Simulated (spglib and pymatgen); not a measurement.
Simulated powder pattern, Cu Kα, λ = 1.54184 Å (kinematic, ideal powder, no thermal factors, no anomalous dispersion; the 14 strongest lines at most, above 1 %, up to 2θ = 90°):

| 2θ (°) | I/Imax (%) |
|---|---|
| 23.75 | 99 |
| 26.36 | 38 |
| 27.42 | 74 |
| 34.07 | 90 |
| 34.39 | 67 |
| 34.51 | 41 |
| 34.80 | 100 |
| 35.12 | 36 |
| 35.32 | 91 |
| 37.82 | 63 |
| 41.98 | 36 |
| 42.40 | 50 |
| 44.01 | 67 |
| 67.02 | 35 |

Which structure gives this pattern?
A) Ho2FeSi2, C2/m (No. 12), a = 10.4027 Å, b = 4.1147 Å, c = 9.8874 Å, α = γ = 90.00°, β = 119.45°
B) Ho2Fe3Si5, P4/mnc (No. 128), a = b = 10.2882 Å, c = 5.4528 Å, α = β = γ = 90.00°
C) Ho4SiGe3, Pmm2 (No. 25), a = 3.8978 Å, b = 4.2376 Å, c = 10.5898 Å, α = β = γ = 90.00°
D) Fe3Si4Ir, R3, hexagonal axes (No. 146), a = b = 6.4232 Å, c = 7.9091 Å, α = β = 90.00°, γ = 120.00°

A, Ho2FeSi2, C2/m (No. 12), a = 10.4027 Å, b = 4.1147 Å, c = 9.8874 Å, α = γ = 90.00°, β = 119.45°

Other candidates: Fe3Si4Ir, DFT-relaxed, Materials Project mp-1225125; Ho2Fe3Si5, DFT-relaxed, Materials Project mp-1200585; Ho4SiGe3, DFT-relaxed, Materials Project mp-1223846.

Structure: Materials Project mp-1207028, relaxed with DFT. Analysis: spglib and pymatgen, 0.01 Å.
